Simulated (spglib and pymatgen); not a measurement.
**TaGaNi6 in P4/mmm**

Space group P4/mmm (No. 123); a = b = 3.596 Å, c = 7.131 Å, α = β = γ = 90.00°

```json
[
 {"atom": "Ta", "site": "1b", "symmetry": "4/mmm", "x": "0.0000", "y": "0.0000", "z": "0.5000"},
 {"atom": "Ga", "site": "1a", "symmetry": "4/mmm", "x": "0.0000", "y": "0.0000", "z": "0.0000"},
 {"atom": "Ni", "site": "1c", "symmetry": "4/mmm", "x": "0.5000", "y": "0.5000", "z": "0.0000"},
 {"atom": "Ni", "site": "1d", "symmetry": "4/mmm", "x": "0.5000", "y": "0.5000", "z": "0.5000"},
 {"atom": "Ni", "site": "4i", "symmetry": "2mm.", "x": "0.0000", "y": "0.5000", "z": "0.2467"}
]
```

Question: Expand the sites to the full conventional cell.

Answer: 8 atoms, in fractional coordinates:

| atom | x | y | z |
|---|---|---|---|
| Ta | 0.0000 | 0.0000 | 0.5000 |
| Ga | 0.0000 | 0.0000 | 0.0000 |
| Ni | 0.5000 | 0.5000 | 0.0000 |
| Ni | 0.5000 | 0.5000 | 0.5000 |
| Ni | 0.0000 | 0.5000 | 0.2467 |
| Ni | 0.0000 | 0.5000 | 0.7533 |
| Ni | 0.5000 | 0.0000 | 0.2467 |
| Ni | 0.5000 | 0.0000 | 0.7533 |

Coordinates from mp-1217921 of the Materials Project (computed, not measured). Analysis: spglib and pymatgen, 0.01 Å.
